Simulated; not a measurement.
Input and output of a relaxation of the atoms for ZrC (I4mm, 2 atoms in the cell).

Method: PBE (plane waves, PAW).

The change in words: one atom moved by 0.15 angstrom; relax: default → atoms; relax.f_tol: default → 0.1 eV/Å. Reference geometry:
```yaml
crystal:
  lattice:
    - [0.00000, 2.35705, 2.35705]
    - [2.35705, 0.00000, 2.35705]
    - [2.35705, 2.35705, 0.00000]
  atoms:
    - { symbol: Zr, position: [0.00000, 0.00000, 0.00000] }
    - { symbol: C, position: [0.50000, 0.50000, 0.50000] }
```

Reference input (self-consistent single point, DFT, PBE, plane waves, default PAW files): basis.ecutwfc = 420 eV; kpoints.mp_grid.grid = 12 12 12; hamiltonian.xc = pbe; hamiltonian.pseudopotentials = {kind: paw} (the program's default PAW files); scf.occupations.method = fermi_dirac; scf.occupations.width = 0.1 eV. This run's input differs from it in these lines:

```diff
@@ -6,3 +6,3 @@
   atoms:
-    - { symbol: Zr, position_ang: [0.000000, 0.000000, 0.000000] }
+    - { symbol: Zr, position_ang: [0.000000, 0.000000, 0.149998] }
     - { symbol: C, position_ang: [2.357050, 2.357050, 2.357050] }
@@ -21,2 +21,4 @@
     width: 0.1
+relax:
+  f_tol: 0.1
 output:
```

Output (repeated stretches shortened):

```
   [... SCF lines of the steps left out ...]
relax step   1: F+E_penalty+E_count = -4436.42489662 eV  Δ(F+E_penalty+E_count) = +0.000e0 eV  max|allowed force component| = 1.033e0 eV/Å  Δτ_max = 0.0000 Å  (6 SCF iters, dr2 threshold 1.00e-4 eV, accepted)
relax step   2: F+E_penalty+E_count = -4436.48520494 eV  Δ(F+E_penalty+E_count) = -6.031e-2 eV  max|allowed force component| = 4.467e-1 eV/Å  Δτ_max = 0.0414 Å  (6 SCF iters, dr2 threshold 6.66e-5 eV, accepted)
relax step   3: F+E_penalty+E_count = -4436.50015806 eV  Δ(F+E_penalty+E_count) = -1.495e-2 eV  max|allowed force component| = 3.305e-3 eV/Å  Δτ_max = 0.0333 Å  (6 SCF iters, dr2 threshold 1.25e-5 eV, accepted)
relax step   4: F+E_penalty+E_count = -4436.50015806 eV  Δ(F+E_penalty+E_count) = -4.729e-11 eV  max|allowed force component| = 3.310e-3 eV/Å  Δτ_max = 0.0000 Å  (6 SCF iters, accepted)
the relaxation is at rest under the 8 symmetry operations that the run kept from its start: a minimum is not shown …
Stability not checked: this state was not tested for a lower state beside it, because too few of the mixer's solves of this state at the end of the SCF gave a …
Free energy (F): -4436.500158 eV
Internal energy: -4436.489443 eV  (E = F + TS)
E sigma→0 (E₀):  -4436.494800 eV
Entropy (-TS):   -0.010715 eV (-5.358 meV/atom)
Fermi energy:    14.732714 eV
--- Forces (eV/Å), atoms counted from 1 ---
  atom   1  Zr     0.00000000     0.00000000    -0.00331031
   [... lines left out ...]
--- Relaxed structure (4 steps of the walk, 4 accepted, 0 SCFs on fresh bases) ---
  F+E_penalty+E_count = -4436.50015806 eV   max|allowed force component| = 3.310e-3 eV/Å
  atoms:
    - { symbol: Zr, position: [0.015962745301177927, 0.015962745301177927, -0.015962745301177927] }
    - { symbol: C, position: [0.5158562657507727, 0.5158562657507727, 0.4841437342492273] }
```

The run converged.  The full log also holds: “iter 4 did not close the SCF: its close was put off for the readings that it lacked (scf_convergence_deferred on its scf_iter line)”. The full log also holds: “iter 2 did not close the SCF: its close was put off for the readings that it lacked (scf_convergence_deferred on its scf_iter line)”.

Summary of the result:
- Free energy E − TS (on the zero of these files) = -4436.5002 eV
- Fermi level (on the code's own zero) = 14.73 eV
- Pressure = -0.72 GPa
- Largest force (vector length) = 0.003 eV/Å
- Relaxation steps = 4

The starting cell has typed, rounded lattice constants, without a prior relaxation at this level. Its lattice was rescaled by up to half a per cent. For this run, on top of that: one atom moved by 0.15 angstrom. The relaxation keeps the symmetry of its start, so its end need not be a minimum. The program's pressure includes its estimate of the finite-basis (Pulay) stress.

Keys are those of the program.
